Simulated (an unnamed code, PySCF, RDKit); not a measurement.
Constitutional and geometric isomers with formula C3H4O2. Isolated molecules, 0 K electronic values unless said otherwise. One relaxed conformer stands for each flexible species; it need not be the lowest. Strings in code marks are SMILES.

Quantity: electronic energy of isomers of C3H4O2 relative to `C=CC(=O)O` (C–C–C–O torsion 180°, O–C–O–H torsion 0°), in kcal/mol. The restricted reference of `C=CC(=O)O` and `OCC1=CO1` is unstable towards unrestricted orbitals. Force-field values (RDKit) are differences of steric energies, which aren't made for comparing isomers with other bonds.

Level 1: frozen-core CCSD(T)/cc-pVTZ // B3LYP-D3(BJ)/def2-TZVP (unnamed code)
Level 2: PBE-D3(BJ)/def2-TZVP // B3LYP-D3(BJ)/def2-TZVP (PySCF)
Level 3: B3LYP/3-21G // B3LYP-D3(BJ)/def2-TZVP (PySCF)
Level 4: UFF, relaxed from the DFT geometry (RDKit)

```tsv
species	level 1	level 2	level 3	level 4
`O=C[C@@H]1CO1` (O–C–C–O torsion 155°)	37.7	35.0	45.7	332.7
`O=C/C=C\O` (O–C–C–C torsion 0°, C–C–O–H torsion 0°)	10.7	5.48	3.94	5.86
`OCC1=CO1`	99.3	95.0	111.0	0.83
`OC#CCO`	58.2	58.5	59.8	-1.10
`C1=COCO1`	34.5	33.1	29.4	25.3
`OC1(O)C=C1` (H–O–C–O torsion -53°, O–C–O–H torsion -53°)	59.5	57.8	75.9	106.8
`O=CCC=O` (O–C–C–C torsion -70°, C–C–C–O torsion -126°)	16.9	15.8	17.4	-0.29
`O/C=C1/CO1` (H–O–C–C torsion 0°)	57.8	52.1	66.4	110.4
```
